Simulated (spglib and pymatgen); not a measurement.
LiVCuO$_{4}$: orthorhombic, a = 5.7153 Å, b = 5.8164 Å, c = 9.0123 Å, α = 90.00°, β = 90.00°, γ = 90.00°.

### Question
Give the spacings of the planes (021) and (3 -2 0) and the angle between them.

### Answer
d(021) = 2.768 Å, d(3 -2 0) = 1.594 Å, angle between normals 121.4°; both lie in the zone [2 3 -6].

### Question
Compute d for (320) and (-1 3 3) and their interplanar angle.

### Answer
d(320) = 1.594 Å, d(-1 3 3) = 1.567 Å, angle between normals 77.7°; both lie in the zone [6 -9 11].

### Question
Compute d for (201) and (3 -1 -2) and their interplanar angle.

### Answer
d(201) = 2.724 Å, d(3 -1 -2) = 1.680 Å, angle between normals 43.3°; both lie in the zone [1 7 -2].

Coordinates from mp-505131 of the Materials Project (computed, not measured). By spglib and pymatgen, symprec 0.01 Å.
